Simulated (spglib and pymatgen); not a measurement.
## SmSF structure problem

Space group P4/nmm, origin choice 1 (No. 129); a = b = 3.875 Å, c = 6.885 Å, α = β = γ = 90.00°

```
atom  site  symmetry       x       y       z
----  ----  --------  ------  ------  ------
Sm      2c       4mm  0.5000  0.0000  0.2275
S       2c       4mm  0.0000  0.5000  0.3528
F       2a      -4m2  0.0000  0.0000  0.0000
```

Task: Which lines does a powder of this crystal give with Cu Kα radiation (λ = 1.54184 Å)?

Result: Simulated powder pattern, Cu Kα, λ = 1.54184 Å (kinematic, ideal powder, no thermal factors, no anomalous dispersion; the 30 strongest lines at most, above 1 %, up to 2θ = 90°):

```json
[
 {"2θ (°)": "12.86", "d (Å)": "6.885", "I/Imax (%)": "3.7", "hkl": "(001)"},
 {"2θ (°)": "25.88", "d (Å)": "3.443", "I/Imax (%)": "32", "hkl": "(002)"},
 {"2θ (°)": "26.39", "d (Å)": "3.377", "I/Imax (%)": "100", "hkl": "(101)"},
 {"2θ (°)": "32.68", "d (Å)": "2.740", "I/Imax (%)": "53", "hkl": "(110)"},
 {"2θ (°)": "34.86", "d (Å)": "2.574", "I/Imax (%)": "18", "hkl": "(102)"},
 {"2θ (°)": "42.15", "d (Å)": "2.144", "I/Imax (%)": "59", "hkl": "(112)"},
 {"2θ (°)": "45.96", "d (Å)": "1.975", "I/Imax (%)": "34", "hkl": "(103)"},
 {"2θ (°)": "46.89", "d (Å)": "1.938", "I/Imax (%)": "29", "hkl": "(200)"},
 {"2θ (°)": "51.97", "d (Å)": "1.759", "I/Imax (%)": "2.7", "hkl": "(113)"},
 {"2θ (°)": "53.21", "d (Å)": "1.721", "I/Imax (%)": "3.5", "hkl": "(004)"},
 {"2θ (°)": "54.33", "d (Å)": "1.689", "I/Imax (%)": "17", "hkl": "(202)"},
 {"2θ (°)": "54.60", "d (Å)": "1.681", "I/Imax (%)": "28", "hkl": "(211)"},
 {"2θ (°)": "58.69", "d (Å)": "1.573", "I/Imax (%)": "6.9", "hkl": "(104)"},
 {"2θ (°)": "59.74", "d (Å)": "1.548", "I/Imax (%)": "7.1", "hkl": "(212)"},
 {"2θ (°)": "63.86", "d (Å)": "1.458", "I/Imax (%)": "4.1", "hkl": "(114)"},
 {"2θ (°)": "67.75", "d (Å)": "1.383", "I/Imax (%)": "21", "hkl": "(213)"},
 {"2θ (°)": "68.09", "d (Å)": "1.377", "I/Imax (%)": "1.6", "hkl": "(005)"},
 {"2θ (°)": "68.48", "d (Å)": "1.370", "I/Imax (%)": "8.9", "hkl": "(220)"},
 {"2θ (°)": "72.90", "d (Å)": "1.298", "I/Imax (%)": "8.1", "hkl": "(105)"},
 {"2θ (°)": "73.61", "d (Å)": "1.287", "I/Imax (%)": "5.1", "hkl": "(204)"},
 {"2θ (°)": "74.54", "d (Å)": "1.273", "I/Imax (%)": "6.9", "hkl": "(222)"},
 {"2θ (°)": "74.77", "d (Å)": "1.270", "I/Imax (%)": "5.6", "hkl": "(301)"},
 {"2θ (°)": "77.59", "d (Å)": "1.230", "I/Imax (%)": "2.4", "hkl": "(115)"},
 {"2θ (°)": "77.96", "d (Å)": "1.226", "I/Imax (%)": "9.0", "hkl": "(310)"},
 {"2θ (°)": "78.28", "d (Å)": "1.221", "I/Imax (%)": "6.0", "hkl": "(214)"},
 {"2θ (°)": "79.20", "d (Å)": "1.209", "I/Imax (%)": "1.6", "hkl": "(302)"},
 {"2θ (°)": "83.78", "d (Å)": "1.155", "I/Imax (%)": "15", "hkl": "(312)"},
 {"2θ (°)": "86.44", "d (Å)": "1.126", "I/Imax (%)": "5.6", "hkl": "(303)"},
 {"2θ (°)": "86.76", "d (Å)": "1.122", "I/Imax (%)": "3.3", "hkl": "(205)"},
 {"2θ (°)": "88.96", "d (Å)": "1.100", "I/Imax (%)": "2.0", "hkl": "(106)"}
]
```

The structure is the DFT-relaxed one (GGA, GGA+U or r2SCAN) of Materials Project entry mp-3931. Worked out with spglib and pymatgen to 0.01 Å.
